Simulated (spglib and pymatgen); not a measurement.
# Ce2Mo2C3 in C2/m

Space group C2/m (No. 12); a = 12.1569 Å, b = 3.3568 Å, c = 5.7566 Å, α = 90.00°, β = 115.24°, γ = 90.00°

```
atom  site  symmetry       x       y       z
----  ----  --------  ------  ------  ------
Ce      4i         m  0.3967  0.0000  0.1966
Mo      4i         m  0.1593  0.0000  0.3240
C       2a       2/m  0.0000  0.0000  0.0000
C       4i         m  0.2524  0.0000  0.7384
```

Q: How many optical modes are there at Γ, of which symmetry, and which show in IR and Raman spectra?

A: Point group 2/m, 7 atoms in the primitive cell, 21 modes. Γ = 6Ag + 3Bg + 4Au + 8Bu. Acoustic: Au + 2Bu. IR active: 3Au + 6Bu. Raman active: 6Ag + 3Bg. Silent: none. (Labels as in phonopy's character tables, standard setting.)

Coordinates from mp-13263 of the Materials Project (computed, not measured). (spglib and pymatgen; tolerance 0.01 Å.)
